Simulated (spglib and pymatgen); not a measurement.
Space group Pnma (No. 62); a = 11.914 Å, b = 5.563 Å, c = 6.990 Å, α = β = γ = 90.00°

| atom | site | symmetry | x | y | z |
|---|---|---|---|---|---|
| Ta | 4c | .m. | 0.0586 | 0.2500 | 0.3427 |
| V | 4c | .m. | 0.1544 | 0.7500 | 0.0301 |
| O | 4c | .m. | 0.4228 | 0.2500 | 0.3222 |
| O | 4c | .m. | 0.2043 | 0.2500 | 0.4735 |
| O | 4b | -1 | 0.0000 | 0.0000 | 0.5000 |
| O | 8d | 1 | 0.1238 | 0.0006 | 0.1587 |

Q: Decompose the zone-centre vibrations into irreducible representations and say which are IR or Raman active.

A: Point group mmm, 28 atoms in the primitive cell, 84 modes. Γ = 11Ag + 7B1g + 11B2g + 7B3g + 10Au + 14B1u + 10B2u + 14B3u. Acoustic: B1u + B2u + B3u. IR active: 13B1u + 9B2u + 13B3u. Raman active: 11Ag + 7B1g + 11B2g + 7B3g. Silent: 10Au. (Labels as in phonopy's character tables, standard setting.)

Q: Can this crystal be polar, piezoelectric or chiral, and how many independent tensor components has it?

A: 
- Point group = mmm
- Centre of inversion = yes
- Chiral (Sohncke) group = no
- Spontaneous polarisation = forbidden
- Dielectric tensor = 3 independent; non-zero ε11, ε22, ε33
- Piezoelectric tensor = all zero
- Elastic tensor = 9 independent; non-zero C11, C12, C13, C22, C23, C33, C44, C55, C66

(Cartesian frame: a along x, b in the xy plane; Voigt indices.)

Coordinates from mp-18137 of the Materials Project (computed, not measured). Analysis: spglib and pymatgen, 0.01 Å.
